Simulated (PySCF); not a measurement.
Gas-phase reaction: AlH + NH2 + 3 H = AlH3.NH3

Method: PySCF energies (xtb for GFN2) plus ideal-gas RRHO corrections (1 bar). † marks an energy on the PBE0/def2-TZVP geometry and frequencies; other levels use their own. MP2 and CCSD(T) freeze the core. Open shells (unrestricted): NH2 (multiplicity 2), H (multiplicity 2); the rest are closed-shell singlets. GFN2 has no spin-polarisation term. B3LYP is the form with VWN-RPA correlation. Adducts (AlH3.NH3) have no counterpoise correction, and HF, PBE, BLYP, B3LYP and PBE0 lack dispersion. AlH3.NH3: computed as isolated molecules; such fragments, hydroxides, amides, oligomers or adducts are transient or little studied in the gas. MP2 isn't extrapolated to the basis-set limit; its ΔH°(298 K) is -1083.9 kJ in def2-SVP and -1103.3 kJ in def2-TZVPP. CCSD(T) isn't extrapolated to the basis-set limit; its ΔH°(298 K) is -1083.6 kJ in def2-SVP and -1103.6 kJ in def2-TZVPP. The harmonic model lacks anharmonicity and excited electronic states, which grow with temperature; levels with a mode under 35 cm⁻¹ are left out.

```
level               ΔE electronic, kJ  ΔH°(298 K), kJ  ΔS°(298 K), J/K  ΔG°(1400 K), kJ
------------------  -----------------  --------------  ---------------  ---------------
B3LYP/def2-TZVP†                -1169           -1096             -457             -431
CCSD(T)/def2-SVP†               -1156           -1084             -457             -419
GFN2-xTB                        -1529           -1466             -445             -822
MP2/def2-TZVPP†                 -1176           -1103             -457             -438
PBE/def2-TZVP†                  -1156           -1083             -457             -418
ωB97M-V/def2-TZVP†              -1187           -1114             -457             -449
ωB97X-V/def2-TZVP†              -1197           -1124             -457             -459
```
ΔH° is lowest at GFN2-xTB and highest at PBE/def2-TZVP†. No reference value is set beside these.
